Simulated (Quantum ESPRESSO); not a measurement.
Several settings converged on Na (Im-3m, 1 atom in the cell)

```xyz
1
Lattice="2.1406 2.1406 2.1406 -2.1406 2.1406 2.1406 -2.1406 -2.1406 2.1406" Properties=species:S:1:pos:R:3 pbc="T T T"
Na     0.0000     0.0000     0.0000
```

Base method: PBE, PseudoDojo stringent norm-conserving (PBE) pseudopotentials (plane waves; Quantum ESPRESSO).

Base settings: ecutwfc = 90 Ry; occupations = smearing; smearing = fermi-dirac; degauss = 0.0073499 Ry; potentials = {Na: Na.upf}; K_POINTS = automatic 11 11 11 0 0 0; conv_thr = 1e-09 Ry.

The count of work is k-points × plane waves × bands × iterations; it is no time. Core times come from one kind of shared machine, to one figure; runs under 30 s give none.

**The k-point mesh at a smearing width of 0.02 eV**

In this ladder: degauss = 0.00147 Ry.

```tsv
K_POINTS	free energy less the last step's (meV/atom)	pressure (GPa)	count of work / last	core time / last (rough)
automatic 4 4 4 0 0 0	111.54	-0.12	0.016	–
automatic 5 5 5 0 0 0	6.86	-0.39	0.019	–
automatic 6 6 6 0 0 0	35.65	-0.32	0.031	–
automatic 7 7 7 0 0 0	-0.81	-0.41	0.039	–
automatic 8 8 8 0 0 0	9.65	-0.39	0.057	–
automatic 12 12 12 0 0 0	2.63	-0.40	0.14	0.2
automatic 17 17 17 0 0 0	0.46	-0.41	0.32	0.4
automatic 26 26 26 0 0 0	0.00	-0.41	1.0	1
```

Coarsest K_POINTS that holds the pressure within 0.2 GPa of the last step, with all finer ones: automatic 5 5 5 0 0 0, at 0.019 of the last step's count of work; the step before is off by 0.29 GPa.

Coarsest K_POINTS that holds the free energy within 1 meV/atom of the last step, with all finer ones: automatic 17 17 17 0 0 0, at 0.32 of the last step's count of work and about 0.4 of the last step's time; the step before is off by 2.6 meV/atom.

**The width of Gaussian smearing**

In this ladder: smearing = gaussian; K_POINTS = automatic 18 18 18 0 0 0.

Narrow widths need finer meshes than wide ones, so the last steps can hold mesh noise.

| degauss | free energy less the last step's (meV/atom) | energy extrapolated to zero width less the last step's (meV/atom) | core time / last (rough) |
|---|---|---|---|
| 0.073499 Ry | -120.54 | -0.84 | 0.7 |
| 0.036749 Ry | -29.11 | 0.36 | 1 |
| 0.02205 Ry | -9.54 | 0.20 | 1 |
| 0.0147 Ry | -3.52 | 0.04 | 0.8 |
| 0.0073499 Ry | 0.00 | 0.00 | 1 |

Widest degauss that holds the energy extrapolated to zero width within 0.5 meV/atom of the last step, with all finer ones: 0.036749 Ry; the step before is off by 0.84 meV/atom.

Widest degauss that holds the free energy within 5 meV/atom: not settled: the last two steps still differ by 3.5 meV/atom, over half the tolerance, so the ladder does not show it.

The extrapolation to zero width removes most of the smearing's effect on the energy.

On the base run: the starting cell has typed, rounded lattice constants, without a prior relaxation at this level. Its lattice was rescaled by up to half a per cent.
